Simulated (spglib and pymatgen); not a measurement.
An unreduced description of a crystal follows.

```yaml
crystal:
  lattice:
    - [-4.72393, -12.70418, 7.40035]
    - [-12.08616, -2.32821, -0.58383]
    - [-10.93161, -10.75949, 1.79172]
  atoms:
    - { symbol: O, position: [0.54688, 0.85418, 0.10492] }
    - { symbol: O, position: [0.28039, 0.00359, 0.00816] }
    - { symbol: O, position: [0.55926, 0.54919, 0.79720] }
    - { symbol: O, position: [0.59866, 0.24611, 0.06863] }
    - { symbol: O, position: [0.85764, 0.55185, 0.13427] }
    - { symbol: O, position: [0.20464, 0.94295, 0.43243] }
    - { symbol: O, position: [0.62499, 0.23885, 0.68225] }
    - { symbol: O, position: [0.20003, 0.23397, 0.81404] }
    - { symbol: O, position: [0.24404, 0.63987, 0.70386] }
    - { symbol: O, position: [0.12201, 0.39093, 0.65475] }
    - { symbol: O, position: [0.40463, 0.39689, 0.86915] }
    - { symbol: O, position: [0.60327, 0.95509, 0.68702] }
    - { symbol: O, position: [0.17831, 0.95021, 0.81881] }
    - { symbol: O, position: [0.94566, 0.63721, 0.36679] }
    - { symbol: O, position: [0.25642, 0.33488, 0.39614] }
    - { symbol: O, position: [0.52291, 0.18547, 0.49290] }
    - { symbol: O, position: [0.02796, 0.10680, 0.49753] }
    - { symbol: O, position: [0.39867, 0.79217, 0.63191] }
    - { symbol: O, position: [0.97740, 0.33697, 0.96266] }
    - { symbol: O, position: [0.82590, 0.85209, 0.53840] }
    - { symbol: O, position: [0.77534, 0.08226, 0.00353] }
    - { symbol: O, position: [0.68129, 0.79813, 0.84631] }
    - { symbol: O, position: [0.13011, 0.56372, 0.16692] }
    - { symbol: O, position: [0.67319, 0.62534, 0.33414] }
    - { symbol: P, position: [0.20631, 0.45302, 0.63632] }
    - { symbol: P, position: [0.59699, 0.73604, 0.86474] }
    - { symbol: P, position: [0.50442, 0.94158, 0.35454] }
    - { symbol: P, position: [0.29888, 0.24748, 0.14652] }
    - { symbol: P, position: [0.19976, 0.84370, 0.94753] }
    - { symbol: P, position: [0.60354, 0.34536, 0.55353] }
    - { symbol: Te, position: [0.90165, 0.75216, 0.43527] }
    - { symbol: Te, position: [0.90165, 0.95618, 0.02723] }
    - { symbol: Te, position: [0.90165, 0.43691, 0.06578] }
    - { symbol: Te, position: [0.90165, 0.23288, 0.47383] }
```

### Question
Determine the space group and list the independent atoms.

### Answer
Trigonal, point group -3, Pearson symbol hR34; the primitive cell holds 34 atoms. Sites, in one of the equivalent choices of origin:

Space group R-3, hexagonal axes (No. 148); a = 8.589 Å, b = 8.589 Å, c = 21.937 Å, α = 90.00°, β = 90.00°, γ = 120.00°

| atom | site | symmetry | x | y | z |
|---|---|---|---|---|---|
| Te | 6c | 3. | 0.0000 | 0.0000 | 0.1383 |
| Te | 6c | 3. | 0.0000 | 0.0000 | 0.3424 |
| P | 18f | 1 | 0.3025 | 0.0022 | 0.2465 |
| O | 18f | 1 | 0.2136 | 0.0848 | 0.2877 |
| O | 18f | 1 | 0.1061 | 0.5909 | 0.0606 |
| O | 18f | 1 | 0.1604 | 0.1944 | 0.0804 |
| O | 18f | 1 | 0.0188 | 0.2579 | 0.1819 |

The structure is the DFT-relaxed one (GGA, GGA+U or r2SCAN) of Materials Project entry mp-766504. (spglib and pymatgen; tolerance 0.01 Å.)
